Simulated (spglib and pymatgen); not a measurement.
An unreduced description of a crystal follows.

```cif
data_Co2F8
_chemical_formula_sum 'Co2 F8'
_space_group_name_H-M_alt 'P 1'
_space_group_IT_number 1
_cell_length_a 6.18518
_cell_length_b 11.13142
_cell_length_c 5.39602
_cell_angle_alpha 61.004
_cell_angle_beta 64.138
_cell_angle_gamma 118.486
loop_
_space_group_symop_operation_xyz
  'x, y, z'
loop_
_atom_site_label
_atom_site_type_symbol
_atom_site_fract_x
_atom_site_fract_y
_atom_site_fract_z
_atom_site_occupancy
Co1 Co 0.89364 0.89936 0.20590 1
Co2 Co 0.89364 0.39936 0.70590 1
F1 F 0.57282 0.11634 0.98892 1
F2 F 0.21446 0.18238 0.60206 1
F3 F 0.21446 0.93716 0.84728 1
F4 F 0.57282 0.61634 0.80974 1
F5 F 0.57282 0.36156 0.74370 1
F6 F 0.21446 0.68238 0.42288 1
F7 F 0.21446 0.43716 0.66810 1
F8 F 0.57282 0.86156 0.56452 1
```

Task: Find the space group, the conventional cell and the occupied Wyckoff positions.

Result: Tetragonal, point group 4/mmm, Pearson symbol tI20; the primitive cell holds 10 atoms. Sites, in one of the equivalent choices of origin:

Space group I4/mcm (No. 140); a = b = 5.396 Å, c = 9.736 Å, α = β = γ = 90.00°

| atom | site | symmetry | x | y | z |
|---|---|---|---|---|---|
| Co | 4d | m.mm | 0.0000 | 0.5000 | 0.0000 |
| F | 16l | ..m | 0.1604 | 0.3396 | 0.1226 |

Structure: Materials Project mp-1397055, relaxed with DFT. By spglib and pymatgen, symprec 0.01 Å.
